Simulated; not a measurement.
Reaction R1 → P1 + P2, each structure at its B3LYP-D3(BJ)/def2-TZVP stationary point, reached from a drawn start (curvature not checked).
R1, H3Ti (SMILES [TiH3]) (charge 0, multiplicity 2):
```tsv
atom	x (Å)	y (Å)	z (Å)
Ti	-0.0009	-0.0007	-0.1612
H	1.7169	-0.0097	0.0447
H	-0.8495	1.4920	0.0519
H	-0.8665	-1.4816	0.0648
```
P1, H2Ti (SMILES [TiH2]) (charge 0, multiplicity 3):
```xyz
3

Ti     0.004     0.005    -0.568
H      1.535    -0.006     0.294
H     -1.538     0.001     0.274
```
P2: H atom, charge 0, multiplicity 2.

```
level                                                  reaction energy (kJ/mol)  cost
-----------------------------------------------------  ------------------------  ----
HF/def2-TZVPP                                                             149.5     -
HF/def2-QZVPP                                                             149.4     -
SVWN5/def2-TZVPP                                                          295.1  ×0.7
B97M-V/def2-TZVPP                                                         261.7    ×4
wB97M-V/def2-TZVPP                                                        255.9    ×4
MP2/def2-SVP                                                              209.9     -
MP2/def2-TZVPP                                                            234.8     -
MP2/def2-QZVPP                                                            237.9    ×2
SCS-MP2/def2-SVP                                                          226.0     -
SCS-MP2/def2-QZVPP                                                        261.6     -
CCSD/def2-SVP                                                             229.6     -
CCSD/def2-TZVPP                                                           249.3     -
CCSD(T)/def2-SVP                                                          236.2  ×0.4
MP2/CBS(def2-TZVPP, def2-QZVPP) + ΔCCSD(T)/def2-TZVPP                     260.9    ×4
```

P less R. No zero-point or thermal terms; open shells are unrestricted; no spin–orbit coupling. The spin states of the d-block species are the ones drawn and need not be the lowest.

Correlated levels freeze the cores. CBS: X⁻³ extrapolation of the correlation energy, Hartree–Fock from the larger set.

Codes used: the program. Each number belongs to the level named beside it.

Costs are rough ratios of core time to PBE/def2-TZVPP (about 24 s over the structures, on one shared machine); a dash marks a level with no comparable run of its own.
